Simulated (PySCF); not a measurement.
Gas-phase reaction: 4 CH3CHO (ethanal) → C4H6 (butadiene) + 2 HCOOH + 2 CH3

Computed with PySCF and rigid-rotor harmonic-oscillator thermochemistry at 1 bar. The comparison is the NASA 1993 polynomial table, which mixes measured and estimated data. † marks an energy on the PBE0/def2-TZVP geometry and frequencies; other levels use their own. MP2 freezes the core. 6-31G* has spherical d functions here. Open shells (unrestricted): CH3 (multiplicity 2); the rest are closed-shell singlets. MP2 isn't extrapolated to the basis-set limit; its ΔH°(298 K) is 329.5 kJ in def2-SVP and 314.0 kJ in def2-TZVPP. The harmonic model lacks anharmonicity and excited electronic states, which grow with temperature; levels with a mode under 35 cm⁻¹ are left out. Internal rotation in CH3CHO (ethanal), C4H6 (butadiene), HCOOH is treated as a harmonic vibration of one conformer, which makes the entropy rough.

```
level              ΔH°(298 K), kJ  minus table  ΔG°(1000 K), kJ
-----------------  --------------  -----------  ---------------
table                       311.4            -            187.8
BLYP/def2-TZVP†             299.2        -12.2            178.7
HF/6-31G*                   244.2        -67.2            115.8
HF/def2-TZVP†               206.8       -104.6             86.3
M06-2X/def2-TZVP†           313.8          2.4            193.2
MP2/def2-SVP†               329.5         18.1            209.0
MP2/def2-TZVPP†             314.0          2.6            193.5
PBE/def2-SVP                334.5         23.1            214.8
PBE0/def2-SVP†              323.2         11.8            202.7
r2SCAN/def2-TZVP†           278.1        -33.3            157.5
LDA/def2-TZVP†              367.3         55.9            246.7
```
